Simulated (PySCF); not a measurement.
Gas-phase reaction: 2 AlH3 + 3 AlCl2F → 3 AlHCl2 + 2 Al + 3 HF

Method: PySCF energies plus ideal-gas RRHO corrections (1 bar). † marks an energy on the PBE0/def2-TZVP geometry and frequencies; other levels use their own. MP2 and CCSD(T) freeze the core. Open shells (unrestricted): Al (multiplicity 2, electronic degeneracy 6); the rest are closed-shell singlets. Spin-orbit splitting is ignored; it lowers the true energy and changes the entropy of Al. AlH3, AlHCl2: computed as isolated molecules; such fragments, hydroxides, amides, oligomers or adducts are transient or little studied in the gas. MP2 isn't extrapolated to the basis-set limit; its ΔH°(298 K) is 923.7 kJ in def2-SVP and 909.6 kJ in def2-TZVPP. CCSD(T) isn't extrapolated to the basis-set limit; its ΔH°(298 K) is 884.1 kJ in def2-SVP and 877.3 kJ in def2-TZVPP. The harmonic model lacks anharmonicity and excited electronic states, which grow with temperature; levels with a mode under 35 cm⁻¹ are left out.

ΔH° and ΔS° at 298 K: CCSD(T)/def2-TZVPP† 877 kJ, 369 J/K; HF/def2-TZVP† 836 kJ, 369 J/K; M06-2X/def2-TZVP† 907 kJ, 369 J/K; MP2/def2-TZVPP† 910 kJ, 369 J/K; PBE/def2-SVP 913 kJ, 368 J/K.

Q: With the heat capacities included, give log10 K (1 bar) at 800, 1000, 1400, 1600, 2500 K from CCSD(T)/def2-TZVPP†, HF/def2-TZVP†, M06-2X/def2-TZVP†, MP2/def2-TZVPP†, PBE/def2-SVP.

A: 
| T (K) | CCSD(T)/def2-TZVPP† | HF/def2-TZVP† | M06-2X/def2-TZVP† | MP2/def2-TZVPP† | PBE/def2-SVP |
|---|---|---|---|---|---|
| 800 | -37.8 | -35.2 | -39.8 | -39.9 | -40.3 |
| 1000 | -26.4 | -24.3 | -28.0 | -28.1 | -28.4 |
| 1400 | -13.4 | -11.9 | -14.5 | -14.6 | -14.9 |
| 1600 | -9.4 | -8.0 | -10.4 | -10.4 | -10.7 |
| 2500 | 0.7 | 1.5 | 0.0 | 0.0 | -0.2 |
